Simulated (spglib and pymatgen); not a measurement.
# BaTa₂Bi₂O₉ in I4/mmm

Space group I4/mmm (No. 139); a = b = 3.9687 Å, c = 25.2636 Å, α = β = γ = 90.00°

```csv
atom,site,symmetry,x,y,z
Ba,2a,4/mmm,0.0000,0.0000,0.0000
Ta,4e,4mm,0.0000,0.0000,0.4120
Bi,4e,4mm,0.0000,0.0000,0.2013
O,8g,2mm.,0.0000,0.5000,0.0808
O,4d,-4m2,0.0000,0.5000,0.2500
O,2b,4/mmm,0.0000,0.0000,0.5000
O,4e,4mm,0.0000,0.0000,0.3372
```

All O atoms are moved by 0.15 Å along [100], the rest is kept.

Task: Which space group has the crystal after this change?

Result: Orthorhombic, point group mm2 (order 4, from 16), Pearson symbol oI28. (No energy is implied.) Sites in one of the equivalent settings:

Space group Imm2 (No. 44); a = c = 3.9687 Å, b = 25.2636 Å, α = β = γ = 90.00°

```csv
atom,site,symmetry,x,y,z
Ba,2a,mm2,0.0000,0.0000,0.0000
Ta,4d,m..,0.0000,0.4120,0.0000
Bi,4d,m..,0.0000,0.2013,0.0000
O,4d,m..,0.0000,0.0808,0.4622
O,4d,m..,0.0000,0.4192,0.4622
O,4d,m..,0.0000,0.2500,0.4622
O,2b,mm2,0.5000,0.0000,0.4622
O,4d,m..,0.5000,0.1628,0.4622
```

Coordinates from mp-23611 of the Materials Project (computed, not measured). Analysis: spglib and pymatgen, 0.01 Å.
